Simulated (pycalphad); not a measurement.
**Effect of Cu content in Al-Mg-Cu**

CALPHAD calculation (pycalphad, COST 507 light-alloy database (1999)), 1 atm. The data set is of 1999 and partly superseded. Phase fractions are per mole of atoms.

Q: One of these alloys has its liquidus at 889 K, its solidus at 808 K, and holds fcc 0.79, ALCU_THETA 0.20, SPHASE 0.01 at 575 K. Which?
(A) Al-0.6444Mg-5.897Cu (wt.%)
(B) Al-0.6518Mg-3.984Cu (wt.%)
(C) Al-0.61Mg-14.87Cu (wt.%)
(D) Al-0.6594Mg-2.004Cu (wt.%)
(E) Al-0.6373Mg-7.768Cu (wt.%)
(F) Al-0.585Mg-21.39Cu (wt.%)

A: C, Al-0.61Mg-14.87Cu (wt.%). The others: Al-0.6594Mg-2.004Cu (wt.%), liquidus 925, solidus 872; Al-0.6518Mg-3.984Cu (wt.%), liquidus 920, solidus 834; Al-0.6444Mg-5.897Cu (wt.%), liquidus 915, solidus 810; Al-0.6373Mg-7.768Cu (wt.%), liquidus 910, solidus 809; Al-0.585Mg-21.39Cu (wt.%), liquidus 868, solidus 806

Database names, with the compositions (at.%) that they take in these runs: ALCU_THETA: Al 67 Cu 32; SPHASE: Al 50 Mg 25 Cu 25.
